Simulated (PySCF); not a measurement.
Gas-phase reaction: GeF₄ = GeF₂ + 2 F

Energies from PySCF, thermal terms from the rigid-rotor harmonic-oscillator model, ideal gas at 1 bar. † marks an energy on the PBE0/def2-TZVP geometry and frequencies; other levels use their own. 6-31G* has spherical d functions here. Open shells (unrestricted): F (multiplicity 2, electronic degeneracy 6); the rest are closed-shell singlets. Spin-orbit splitting is ignored; it lowers the true energy and changes the entropy of F. B3LYP is the form with VWN-RPA correlation. Ge: all electrons, no relativistic terms. The harmonic model lacks anharmonicity and excited electronic states, which grow with temperature; levels with a mode under 35 cm⁻¹ are left out.

ΔH° and ΔS° at 298 K: B3LYP/6-31G* 784 kJ, 288 J/K; B3LYP/def2-TZVP† 784 kJ, 289 J/K; BLYP/def2-TZVP† 781 kJ, 289 J/K.

Problem. With the heat capacities included, give log10 K (1 bar) at 1000, 1200, 1400, 2000, 2500 K from B3LYP/6-31G*, B3LYP/def2-TZVP†, BLYP/def2-TZVP†.

Solution. 
```tsv
T (K)	B3LYP/6-31G*	B3LYP/def2-TZVP†	BLYP/def2-TZVP†
1000	-25.9	-25.8	-25.7
1200	-19.1	-19.0	-18.9
1400	-14.2	-14.2	-14.1
2000	-5.5	-5.5	-5.4
2500	-1.5	-1.4	-1.4
```
